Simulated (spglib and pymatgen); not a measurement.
```cif
data_C15La12Re5
_chemical_formula_sum 'La12 Re5 C15'
_space_group_name_H-M_alt 'P-62m'
_space_group_IT_number 189
_space_group_name_Hall 'P -6 -2'
_cell_length_a 11.19401
_cell_length_b 11.19401
_cell_length_c 5.47327
_cell_angle_alpha 90.000
_cell_angle_beta 90.000
_cell_angle_gamma 120.000
loop_
_atom_site_label
_atom_site_type_symbol
_atom_site_symmetry_multiplicity
_atom_site_Wyckoff_symbol
_atom_site_fract_x
_atom_site_fract_y
_atom_site_fract_z
_atom_site_occupancy
La1 La 3 g 0.20470 0.20470 0.50000 1
La2 La 6 j 0.27070 0.45740 0.00000 1
La3 La 3 g 0.58110 0.58110 0.50000 1
Re1 Re 3 f 0.00000 0.15220 0.00000 1
Re2 Re 2 d 0.33333 0.66667 0.50000 1
C1 C 3 f 0.00000 0.32430 0.00000 1
C2 C 3 f 0.20300 0.20300 0.00000 1
C3 C 3 f 0.00000 0.44540 0.00000 1
C4 C 6 k 0.28940 0.47930 0.50000 1
```

Task: How many optical modes are there at Γ, of which symmetry, and which show in IR and Raman spectra?

Result: Point group -6m2, 32 atoms in the primitive cell, 96 modes. Γ = 10A1' + 10A2' + 22E' + 3A1'' + 9A2'' + 10E''. Acoustic: E' + A2''. IR active: 21E' + 8A2''. Raman active: 10A1' + 21E' + 10E''. Silent: 10A2' + 3A1''. (Labels as in phonopy's character tables, standard setting.)

The structure is the DFT-relaxed one (GGA, GGA+U or r2SCAN) of Materials Project entry mp-1212153. (spglib and pymatgen; tolerance 0.01 Å.)
